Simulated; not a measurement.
# CuSn2 (built on the sites of a database entry of Zr2Cu): phonons and vibrational spectra, part 2 of 2

Aim: the phonons of CuSn2 (built on the sites of a database entry of Zr2Cu) at a cell relaxed beforehand at this level. After the zone centre comes a 2×2×2 q mesh on a 16×16×16 k mesh.

DFT PBEsol, scalar-relativistic, plane waves, PAW.

So far. Step 2 (Linear response at the zone centre): Before it was imposed, the acoustic sum rule was missed by 1.6e-4 eV/Å². Small misses are needed for a sound result but don't prove that mesh and cutoff are converged. The lowest optical mode is real, 37.7 cm⁻¹.

The structure was built from a prototype and need not be the compound's stable phase.

### 3. The dispersion

Stability and thermal properties need the whole zone. Linear response on a 2×2×2 q mesh gives force constants as far as a supercell of that size would.

File input.yaml:

```yaml
crystal:
  lattice:
    - [-1.5714583675, 1.5714583675, 6.341300319]
    - [1.5714583675, -1.5714583675, 6.341300319]
    - [1.5714583675, 1.5714583675, -6.341300319]
  atoms:
    - { symbol: Sn, position: [0.3611679159, 0.3611679159, 0.0] }
    - { symbol: Sn, position: [0.6388320841, 0.6388320841, 0.0] }
    - { symbol: Cu, position: [0.0, 0.0, 0.0] }
kpoints:
  mp_grid: { grid: [16, 16, 16] }
hamiltonian:
  xc: pbesol
scf:
  occupations: { method: methfessel_paxton, width: 0.15 }
output:
  eigenvalues: true
phonons:
  method: dfpt
  qmesh: [2, 2, 2]
  temperatures: { t_max: 1000, t_step: 50 }
  qpath:
    path:
      - [[0.0, 0.0, 0.0], [0.0, 0.0, 0.5], [0.25, 0.25, 0.25], [0.0, 0.5, 0.0], [0.0, 0.0, 0.0], [0.5, 0.5, -0.5], [0.26535285, 0.73464715, -0.26535285]]
      - [[-0.26535285, 0.26535285, 0.26535285], [0.0, 0.0, 0.0]]
      - [[0.0, 0.0, 0.5], [-0.03070571, 0.03070571, 0.5]]
      - [[0.5, 0.5, -0.03070571], [0.5, 0.5, -0.5]]
    npoints: 10
```

On the command line:

```sh
$ dft run input.yaml --threads 8 --pin off --max-ram 14336MiB --backend cpu --events-out ev --progress --plain --runs-dir out
```

Numbers of over 12 decimals in the logs are rounded to 6 here.

Log:

```text
[...]
Crystal: 3 atoms, lattice volume = 62.639 Å³
Basis set: ecut = 420 eV, 1241 PW (Γ), exchange–correlation on 90×90×90 points (8 copies of the dense FFT grid, shifted against one another)
Bands: 29, of which v1, the nominal top of the filled ones, is band 24 counted from 1 (23 counted from 0)
Symmetry: 16 space group operations
k-points: 349 of 4096
[...]
SCF iter   1: F=—  HF=-18488.099699 eV  |F-HF|=—  |Δ(HF+E_count)|=         —  Δρ=1.10e-2  dr2=5.34e-2  ethr=1.77e-3  ⟨swp⟩=6.0  Hψ=42067  notcnv=0
[...]
SCF iter  11: F=-18488.089926 eV  HF=-18488.089926 eV  |F-HF|=0.00e0  |Δ(HF+E_count)|=  3.64e-12  S|Δr|=    0.00e0  Δρ=4.27e-8  dr2=1.10e-12  ethr=1.00e-12  ⟨swp⟩=8.8  Hψ=50171  notcnv=0
SCF 1 converged in 11 iterations: F = -18488.089926 eV  dr2 = 1.10e-12
[...]
phonons: the bands overlap, so this run is a metal and interpolates without the dipole-dipole term. If the crystal is really an insulator or semiconductor, its LO-TO splitting is missing
NSCF: frozen V_eff on 349 k-points
WARN: eigensolver did not converge (k=1): 1 band(s) unlocked after 20 sweeps at ethr=1.69e-12 eV (storage-precision floor; scheduled 1.00e-12 eV) (lowest unlocked band 28, counted from 0; max residual 1.84e-5 eV among the unlocked bands, 1.84e-5 eV over every band; other slots of this pass that fall short are told together in one closing line; warning suppressed until the next SCF loop or pass starts)
WARN: eigensolver did not converge in 8 slots of this pass, the one above among them; of largest residual over every band (k=2): 1 band(s) unlocked (lowest unlocked band 28, counted from 0; max residual 3.27e-4 eV among the unlocked bands, 3.27e-4 eV over every band); of lowest unlocked band (k=1): band 28
[...]
DFPT response loops at q = (0, 0, 0) (fractional): preconditioner auto → Kerker (q_TF=auto, 2.601 Å⁻¹) (partly filled bands, converged f_vac=0.000); β = 1.00, the filter's whole step (`scf.mixing.beta` (0.50) is not read by the response loops under this deck's `scf.mixing.preconditioner`; to damp them name `kerker` or `kerker_dos`, under which they read `scf.mixing.beta`, and type it under 1.00, their step now; both keys bind the ground state too); Broyden in place of MSR1
[...]
SCF converged after 11 iterations
[...]
Free energy (F): -18488.089926 eV
[...]
Internal energy: -18488.090279 eV  (E = F + TS)
E sigma→0 (E₀):  -18488.090014 eV
Entropy (-TS):   0.000353 eV (0.118 meV/atom)
Fermi energy:    12.673911 eV
[...]
--- Band table (eV; the first three rows and the last of 349) ---
  k-point 0: bands = [... 20 lower, 9.5382, 9.7162, 15.9413, 17.2192, 17.2192, 17.8669, 17.8669, 19.4967, ... 1 higher]
  k-point 1: bands = [... 20 lower, 9.5470, 9.6902, 15.8148, 16.5018, 16.5793, 17.0331, 17.4037, 19.7525, ... 1 higher]
  k-point 2: bands = [... 20 lower, 9.5718, 9.6150, 15.0889, 15.2961, 15.3442, 15.6631, 17.2165, 20.0888, ... 1 higher]
  k-point 348: bands = [... 20 lower, 9.7162, 10.5171, 11.5891, 16.3654, 16.3654, 19.6194, 19.6194, 20.4922, ... 1 higher]
--- Phonons (Γ-DFPT): 4 representative perturbations + reference (Σ response iterations 14) ---
  ASR residual: 4.176e-5 → 0.000e0 eV/Å²; symmetrization residual: 5.573e-6 eV/Å²
  ASR residual per site (eV/Å²): 4.18e-5 4.18e-5 3.32e-5
  Γ frequencies (cm⁻¹): 0.00 0.00 0.00 37.73 37.73 93.34 93.34 111.73 134.51
--- Phonons (arbitrary-q DFPT): 4 irreducible q on the 2×2×2 mesh ---
  q = [0.0000, 0.0000, 0.0000] (star 1, of the zone-centre solve; hermiticity 3.13e-6, symmetrization 1.23e-12): -0.00 0.00 0.00 37.73 37.73 93.34 93.34 111.73 134.51
  q = [0.0000, 0.0000, -0.5000] (star 2, 4 solved perturbations in 3438 linear systems a pass and spin channel, the states on 1098 of 4096 k-point pairs; hermiticity 3.93e-6, symmetrization 3.33e-12): -10.16 18.41 53.33 56.06 113.25 116.95 127.55 141.83 146.00
  q = [0.0000, -0.5000, 0.0000] (star 4, 6 solved perturbations on 1098 of 4096 k-point pairs; hermiticity 4.09e-6, symmetrization 5.05e-13): -32.00 33.07 40.79 62.50 83.35 90.84 117.38 135.21 150.16
[...]
sum rule: each row above includes the acoustic sum rule's correction from the zone centre's row sums; it moved no ω² by more than (0.38 cm⁻¹)²
  mesh force constants: q→R imaginary residual 1.34e-17; ASR residual 4.176e-5 → 0.000e0 eV/Å²; symmetrization residual 3.553e-15 eV/Å²
  interpolated dispersion: 94 rows × 9 modes
  density of states and harmonic sums: on the 20×20×28 q-mesh, interpolated from the force constants of a 2×2×2 supercell (no non-analytic term)
  largest difference from the sums on the solved wave vectors: F 7.89e-2 eV, S 1.22e-4 and C_V 4.35e-5 eV/K
  zero-point energy: 0.044906 eV/cell   skipped modes (ω ≤ 0): 1638, of them read as no rigid motion or as one in doubt: 1635 (6.204e-1 modes/cell left out, lowest -46.92 cm⁻¹)   left out of the sums: 6.90e-2 of the cell's modes: C_V's classical limit lies that fraction below 3 k_B per atom; for a crystal, a wire or a layer, F and S can be off by more, and a phonons.interpolated_qmesh denser along its periods is the remedy for the sampling
```

It took 9.6 min on 8 threads of Arm Neoverse V2, shared host; peak memory 5.3 GiB; 74 min of CPU time.

This step gave:

* sum-rule residual before enforcement: 4.18e-5 eV/Å²
* lowest frequency on the path: -46.84 cm⁻¹
* highest frequency on the path or at a solved wavevector: 150.2 cm⁻¹
* lowest mode on the q mesh (acoustic modes at Γ apart): -32 cm⁻¹

Frequencies (cm⁻¹) solved at each irreducible wavevector; negative means imaginary. Frequencies by wavevector, by row:

| q in reciprocal lattice units | star | mode 1 | mode 2 | mode 3 | mode 4 | mode 5 | mode 6 | mode 7 | mode 8 | mode 9 |
| --- | --- | --- | --- | --- | --- | --- | --- | --- | --- | --- |
| 0 0 0 | 1 | 0 | 0 | 0 | 37.7 | 37.7 | 93.3 | 93.3 | 111.7 | 134.5 |
| 0 0 -0.5 | 2 | -10.2 | 18.4 | 53.3 | 56.1 | 113.2 | 117 | 127.5 | 141.8 | 146 |
| 0 -0.5 0 | 4 | -32 | 33.1 | 40.8 | 62.5 | 83.3 | 90.8 | 117.4 | 135.2 | 150.2 |
| -0.5 -0.5 -0.5 | 1 | 17.3 | 17.3 | 41.9 | 41.9 | 60.9 | 88.6 | 88.6 | 99.6 | 138.9 |

Interpolated from a 2×2×2 q mesh, rough between the solved points. Phonon branches along the path, in cm⁻¹:

| point | branch 1 | branch 2 | branch 3 | branch 4 | branch 5 | branch 6 | branch 7 | branch 8 | branch 9 |
| --- | --- | --- | --- | --- | --- | --- | --- | --- | --- |
| Γ | 0 | 0 | 0 | 38 | 38 | 93 | 93 | 112 | 134 |
| halfway | 31 | 37 | 44 | 70 | 96 | 101 | 113 | 118 | 132 |
| X | -10 | 18 | 53 | 56 | 113 | 117 | 128 | 142 | 146 |
| halfway | -7 | 16 | 53 | 56 | 113 | 118 | 126 | 143 | 146 |
| P | 10 | 10 | 53 | 56 | 113 | 122 | 122 | 144 | 144 |
| halfway | -45 | 55 | 64 | 77 | 91 | 96 | 121 | 141 | 141 |
| N | -32 | 33 | 41 | 62 | 83 | 91 | 117 | 135 | 150 |
| halfway | 27 | 34 | 40 | 50 | 80 | 91 | 96 | 121 | 137 |
| Γ | 0 | 0 | 0 | 38 | 38 | 93 | 93 | 112 | 134 |
| halfway | 12 | 12 | 40 | 40 | 40 | 91 | 91 | 107 | 137 |
| M | 17 | 17 | 42 | 42 | 61 | 89 | 89 | 100 | 139 |
| halfway | 23 | 40 | 42 | 44 | 90 | 94 | 98 | 111 | 136 |
| S | -32 | 32 | 41 | 59 | 89 | 91 | 115 | 135 | 150 |
| jump to S0 | -32 | 32 | 41 | 59 | 89 | 91 | 115 | 135 | 150 |
| halfway | 28 | 38 | 39 | 46 | 80 | 91 | 98 | 123 | 138 |
| Γ | 0 | 0 | 0 | 38 | 38 | 93 | 93 | 112 | 134 |
| jump to X | -10 | 18 | 53 | 56 | 113 | 117 | 128 | 142 | 146 |
| halfway | -11 | 19 | 53 | 56 | 113 | 117 | 128 | 142 | 146 |
| R | -13 | 20 | 54 | 58 | 112 | 116 | 128 | 141 | 146 |
| jump to G′ | -13 | 20 | 54 | 58 | 112 | 116 | 128 | 141 | 146 |
| halfway | 37 | 43 | 46 | 82 | 87 | 91 | 114 | 116 | 133 |
| M | 17 | 17 | 42 | 42 | 61 | 89 | 89 | 100 | 139 |

The phonon branches as a text plot (rows in cm⁻¹; labels by their first letter):

```
    146 |         *************              *****     **
    138 |**      ***  ******** ************** *** ********    ***
    130 |  *********  ***     *              *   *     *******
    121 |     ** ** **      *  ***          *     ***      *
    113 |****** *  ***** *** **   ***      *******   *****  **
    105 |   *  *  *   ***      *     ** ***             * *  ****
     97 |***  ** *      *       * ***  *   ***    *  **  ***  **
     89 | *  *  *        *********** *****************     ***  *
     80 |  * * * *       ** ** **        *      ***       *** **
     72 |   * *        ***       *       *         *     *   ***
     64 |   **    *   *   ****          *      *    *   *     * *
     56 |  **   ********** *  *  *     *     ** ** *   *****  **
     48 |  * ***        *      ** *   *   ***     * *       **  *
     39 |**  **        *    ***************************   *******
     31 |   * ***           ******   *       *******     *    **
     23 | ***         *         **      * ***      *** **  *    *
     15 | **     * **             **  ****       *
      7 |         *  *             ***      *        *
     -2 |**         *                                **
    -10 |      *  **                                   *  *
    -18 |                     *              *          **
    -26 |       **    *      *                  *
    -34 |              *    *                 **
    -43 |               ****
         Γ         X P      N       Γ  M     S|S     ΓR|G       M
```

The phonon density of states has structure finer than the step of the table below, so its rows give means over 10 cm⁻¹, whole bins alone (the curve runs from -47 to 151 cm⁻¹). Peaks (cm⁻¹: height): -45.0: 0.0232, 55.0: 0.119, 91.0: 0.102, 115.0: 0.153, 135.0: 0.168.

Tetrahedra on a 20×20×28 mesh, mean over bins of 2 cm-1. Interpolated from a 2×2×2 q mesh, rough between the solved points. The phonon density of states by wavenumber; means over each step:

| wavenumber (cm⁻¹) | phonon density of states (1/cm⁻¹/cell) |
| --- | --- |
| -40 | 0.0219 |
| -30 | 0.0194 |
| -20 | 0.0106 |
| -10 | 0.00452 |
| 0 | 0.00325 |
| 10 | 0.00660 |
| 20 | 0.0240 |
| 30 | 0.0360 |
| 40 | 0.0617 |
| 50 | 0.0849 |
| 60 | 0.0771 |
| 70 | 0.0360 |
| 80 | 0.0727 |
| 90 | 0.0912 |
| 100 | 0.0489 |
| 110 | 0.0622 |
| 120 | 0.0603 |
| 130 | 0.0683 |
| 140 | 0.0911 |

The partial phonon density of states has structure finer than the step of the table below, so its rows give means over 5 cm⁻¹, whole bins alone (the curve runs from -56.9 to 165 cm⁻¹). Peaks (cm⁻¹: height): Cu -41.6: 0.0112, 53.1: 0.0207, 89.3: 0.0520, 114.4: 0.0416, 135.3: 0.0615; Sn 54.5: 0.0920, 82.4: 0.0526, 114.4: 0.0665, 135.3: 0.0686.

Phonopy on the run's constants, 19x19x21 mesh, Gaussian sigma 2.0 cm-1. Interpolated from a 2×2×2 q mesh, rough between the solved points. Partial phonon density of states against wavenumber; means over each step; values in 1/cm⁻¹/cell:

| wavenumber (cm⁻¹) | Cu | Sn |
| --- | --- | --- |
| -50 | 0.00138 | 0.00137 |
| -45 | 0.00887 | 0.00874 |
| -40 | 0.0111 | 0.0108 |
| -35 | 0.0109 | 0.0102 |
| -30 | 0.0101 | 0.00916 |
| -25 | 0.00833 | 0.00726 |
| -20 | 0.00609 | 0.00531 |
| -15 | 0.00388 | 0.00329 |
| -10 | 0.00246 | 0.00205 |
| -5 | 0.00108 | 0.00102 |
| 0 | 4.4e-4 | 5.6e-4 |
| 5 | 9.8e-4 | 0.00147 |
| 10 | 0.00247 | 0.00374 |
| 15 | 0.00538 | 0.00878 |
| 20 | 0.00809 | 0.0157 |
| 25 | 0.0108 | 0.0225 |
| 30 | 0.0116 | 0.0234 |
| 35 | 0.0140 | 0.0323 |
| 40 | 0.0135 | 0.0511 |
| 45 | 0.0144 | 0.0525 |
| 50 | 0.0182 | 0.0634 |
| 55 | 0.0185 | 0.0883 |
| 60 | 0.0122 | 0.0654 |
| 65 | 0.00764 | 0.0351 |
| 70 | 0.00521 | 0.0302 |
| 75 | 0.00865 | 0.0403 |
| 80 | 0.0207 | 0.0513 |
| 85 | 0.0392 | 0.0499 |
| 90 | 0.0480 | 0.0457 |
| 95 | 0.0296 | 0.0464 |
| 100 | 0.0164 | 0.0306 |
| 105 | 0.0118 | 0.0246 |
| 110 | 0.0194 | 0.0374 |
| 115 | 0.0372 | 0.0608 |
| 120 | 0.0181 | 0.0359 |
| 125 | 0.0106 | 0.0280 |
| 130 | 0.0222 | 0.0396 |
| 135 | 0.0545 | 0.0637 |
| 140 | 0.0333 | 0.0540 |
| 145 | 0.0167 | 0.0295 |
| 150 | 0.00585 | 0.00904 |
| 155 | 3.1e-4 | 4.8e-4 |
| 160 | 1.0e-7 | 2.0e-7 |

Symmetry leaves 4 wavevectors to solve. The lowest mode among them, the acoustic zeros apart, lies at q = (0, -0.5, 0) and is imaginary, 32.0i cm⁻¹, so the energy falls along it. Between them the interpolated path dips to 47i cm⁻¹.

### 4. Another isotope, element Cu, natural mass 63.546 amu

An isotope changes the mass and not the force constants, so no new electronic calculation is needed; the shifts show which modes move this element.

The same force constants with the mass of Cu changed from 63.546 to 64.928 u (phonopy, no LO-TO term). Both lists are sorted by frequency; levels can cross, so a row need not hold one and the same mode. Modes under 3 cm⁻¹ are left out. Isotope shifts, by row:

| q | rank | natural mass (cm⁻¹) | changed mass (cm⁻¹) |
| --- | --- | --- | --- |
| 0 0 0 | 4 | 37.73 | 37.73 |
| 0 0 0 | 5 | 37.73 | 37.73 |
| 0 0 0 | 6 | 93.34 | 92.55 |
| 0 0 0 | 7 | 93.34 | 92.55 |
| 0 0 0 | 8 | 111.7 | 111.7 |
| 0 0 0 | 9 | 134.5 | 133.4 |
| 0 0 -0.5 | 1 | -10.16 | -10.08 |
| 0 0 -0.5 | 2 | 18.41 | 18.26 |
| 0 0 -0.5 | 3 | 53.33 | 53.33 |
| 0 0 -0.5 | 4 | 56.06 | 56.06 |
| 0 0 -0.5 | 5 | 113.2 | 112 |
| 0 0 -0.5 | 6 | 117 | 117 |
| 0 0 -0.5 | 7 | 127.5 | 127.5 |
| 0 0 -0.5 | 8 | 141.8 | 141.4 |
| 0 0 -0.5 | 9 | 146 | 145.6 |
| 0 -0.5 0 | 1 | -32 | -31.81 |
| 0 -0.5 0 | 2 | 33.07 | 33.07 |
| 0 -0.5 0 | 3 | 40.79 | 40.79 |
| 0 -0.5 0 | 4 | 62.5 | 62.5 |
| 0 -0.5 0 | 5 | 83.35 | 82.81 |
| 0 -0.5 0 | 6 | 90.84 | 89.87 |
| 0 -0.5 0 | 7 | 117.4 | 116.8 |
| 0 -0.5 0 | 8 | 135.2 | 135.2 |
| 0 -0.5 0 | 9 | 150.2 | 149.5 |
| -0.5 -0.5 -0.5 | 1 | 17.32 | 17.29 |
| -0.5 -0.5 -0.5 | 2 | 17.32 | 17.29 |
| -0.5 -0.5 -0.5 | 3 | 41.93 | 41.93 |
| -0.5 -0.5 -0.5 | 4 | 41.93 | 41.93 |
| -0.5 -0.5 -0.5 | 5 | 60.85 | 60.66 |
| -0.5 -0.5 -0.5 | 6 | 88.58 | 87.79 |
| -0.5 -0.5 -0.5 | 7 | 88.58 | 87.79 |
| -0.5 -0.5 -0.5 | 8 | 99.56 | 99.56 |
| -0.5 -0.5 -0.5 | 9 | 138.9 | 137.8 |

A mode of this element alone would shift by -1.07 %. The highest zone-centre frequency without the field goes from 134.5 to 133.4 cm⁻¹ (-0.8 %). The product of the frequency ratios over all optical modes at Γ is 0.975; the product rule, (m/m′)^(3k/2) (M′/M)^(3/2) with k = 1 such atoms and M the mass of the cell, gives 0.975.

### 5. Isotope substitution, element Sn, natural mass 118.71 amu

The same for Sn, from 118.71 to 123.91 u.

A mode of this element alone would shift by -2.12 %. The highest zone-centre frequency without the field goes from 134.5 to 133.9 cm⁻¹ (-0.4 %). The product of the frequency ratios over all optical modes at Γ is 0.925; the product rule, (m/m′)^(3k/2) (M′/M)^(3/2) with k = 2 such atoms and M the mass of the cell, gives 0.925.

### 6. Summary of results

```yaml
space_group_within_0p01_a: I4/mmm
volume_per_atom: 20.9 Å³
electronic_character: no gap on this mesh
highest_optical_mode_at_the_zone_centre_no_lo_to_term: 135 cm⁻¹
lowest_optical_zone_centre_mode: 37.7 cm⁻¹
lowest_mode_on_the_q_mesh_acoustic_modes_at_gamma_apart: -32.0 cm⁻¹
highest_frequency_on_the_path_or_at_a_solved_wavevector: 150 cm⁻¹
imaginary_modes_on_the_2x2x2_q_mesh: yes
```

What this shows: Modes are clearly imaginary (beyond 10i cm⁻¹) at 2 of the 4 irreducible wavevectors, most at q = (0, -0.5, 0) (32.0i cm⁻¹), so this structure is not a minimum of the energy. The optical modes at Γ span 38 to 135 cm⁻¹. The highest mode in this list at Γ, 134.5 cm⁻¹, is mostly motion of Cu (79 % of the kinetic energy). The q mesh stands for a supercell only 6.3 Å across, so branches between the solved wavevectors are rough. With no gap, or one that is small against the smearing, the frequencies hang on the k mesh and the smearing, most of all near Kohn anomalies. The phonon runs are without spin polarisation, although the cell has an odd electron count. Spin-orbit coupling is left out, which can matter for the heavy elements here. A phonon run warned that its eigensolver left some bands unconverged in a pass. The starting cell was built on a prototype and not taken from a measurement, so the phase need not exist. These are harmonic frequencies at zero temperature: anharmonic shifts, linewidths and thermal expansion are left out.

[Logs are printed without paths, hosts, clocks, repeated set-up lines and the standing remarks that a program may print on its own settings, such as how far it seeks lower states.]

[Hosts, paths, dates, database ids (printed as entryN), source tags and the programs' standing remarks are cut or masked in the printed files.]
